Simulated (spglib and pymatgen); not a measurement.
```cif
data_Ba2Cl10Gd2
_chemical_formula_sum 'Ba2 Gd2 Cl10'
_space_group_name_H-M_alt 'P 1'
_space_group_IT_number 1
_cell_length_a 10.06960
_cell_length_b 10.06960
_cell_length_c 6.87334
_cell_angle_alpha 90.843
_cell_angle_beta 90.843
_cell_angle_gamma 148.046
loop_
_space_group_symop_operation_xyz
  'x, y, z'
loop_
_atom_site_label
_atom_site_type_symbol
_atom_site_fract_x
_atom_site_fract_y
_atom_site_fract_z
_atom_site_occupancy
Ba1 Ba 0.32769 0.67231 0.25000 1
Ba2 Ba 0.67231 0.32769 0.75000 1
Gd1 Gd 0.07679 0.92321 0.25000 1
Gd2 Gd 0.92321 0.07679 0.75000 1
Cl1 Cl 0.62701 0.37299 0.25000 1
Cl2 Cl 0.37299 0.62701 0.75000 1
Cl3 Cl 0.27546 0.21098 0.59736 1
Cl4 Cl 0.72454 0.78902 0.40264 1
Cl5 Cl 0.78902 0.72454 0.90264 1
Cl6 Cl 0.21098 0.27546 0.09736 1
Cl7 Cl 0.81928 0.19620 0.49810 1
Cl8 Cl 0.18072 0.80380 0.50190 1
Cl9 Cl 0.80380 0.18072 0.00190 1
Cl10 Cl 0.19620 0.81928 0.99810 1
```

### Question
What is the symmetry of this crystal? Give space group, standard cell and sites.

### Answer
Monoclinic, point group 2/m, Pearson symbol mS28; the primitive cell holds 14 atoms. Sites, in one of the equivalent choices of origin:

Space group C2/c (No. 15); a = 5.5434 Å, b = 19.3612 Å, c = 6.8733 Å, α = 90.00°, β = 93.07°, γ = 90.00°

```json
[
 {"atom": "Ba", "site": "4e", "symmetry": "2", "x": "0.0000", "y": "0.6723", "z": "0.2500"},
 {"atom": "Gd", "site": "4e", "symmetry": "2", "x": "0.0000", "y": "0.0768", "z": "0.7500"},
 {"atom": "Cl", "site": "4e", "symmetry": "2", "x": "0.0000", "y": "0.3730", "z": "0.2500"},
 {"atom": "Cl", "site": "8f", "symmetry": "1", "x": "0.2432", "y": "0.0322", "z": "0.0974"},
 {"atom": "Cl", "site": "8f", "symmetry": "1", "x": "0.0077", "y": "0.1885", "z": "0.4981"}
]
```

The structure is the DFT-relaxed one (GGA, GGA+U or r2SCAN) of Materials Project entry mp-29538. (spglib and pymatgen; tolerance 0.01 Å.)
